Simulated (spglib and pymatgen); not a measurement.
```
CsDyO2
1.0
    3.52946     0.00000     0.00000
   -1.76473     3.05660     0.00000
    0.00000     0.00000    13.66732
Cs Dy O
2 2 4
Direct
  0.33333   0.66667   0.75000
  0.66667   0.33333   0.25000
  0.00000   0.00000   0.00000
  0.00000   0.00000   0.50000
  0.33333   0.66667   0.41779
  0.66667   0.33333   0.58221
  0.66667   0.33333   0.91779
  0.33333   0.66667   0.08221
```

Problem. Compute the reciprocal basis b1, b2, b3 (a_i·b_j = 2π δ_ij).

Solution. rows in 1/Å:
```
1.7802  1.0278  0.0000
0.0000  2.0556  0.0000
0.0000  0.0000  0.4597
```

Zone volume 1.682 Å⁻³.

Problem. How many irreducible k-points remain of a Γ-centred 11×11×3 mesh, with time reversal?

Solution. 32 of 363.

Structure: Materials Project mp-754138, relaxed with DFT. Worked out with spglib and pymatgen to 0.01 Å.
